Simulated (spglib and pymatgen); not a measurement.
## NiHg$_{4}$: a form to analyse

```yaml
crystal:
  lattice:
    - [-3.04712, 3.04712, 3.04712]
    - [3.04712, -3.04712, 3.04712]
    - [3.04712, 3.04712, -3.04712]
  atoms:
    - { symbol: Ni, position: [0.00000, 0.00000, 0.00000] }
    - { symbol: Hg, position: [0.00000, 0.00000, 0.50000] }
    - { symbol: Hg, position: [0.00000, 0.50000, 0.00000] }
    - { symbol: Hg, position: [0.50000, 0.50000, 0.50000] }
    - { symbol: Hg, position: [0.50000, 0.00000, 0.00000] }
```

Q: Give it as an XYZ file.

A: 
```xyz
5
Lattice="-3.0471 3.0471 3.0471 3.0471 -3.0471 3.0471 3.0471 3.0471 -3.0471" Properties=species:S:1:pos:R:3 pbc="T T T"
Ni     0.0000     0.0000     0.0000
Hg     1.5236     1.5236    -1.5236
Hg     1.5236    -1.5236     1.5236
Hg     1.5236     1.5236     1.5236
Hg    -1.5236     1.5236     1.5236
```

The structure is the DFT-relaxed one (GGA, GGA+U or r2SCAN) of Materials Project entry mp-570835. Analysis: spglib and pymatgen, 0.01 Å.
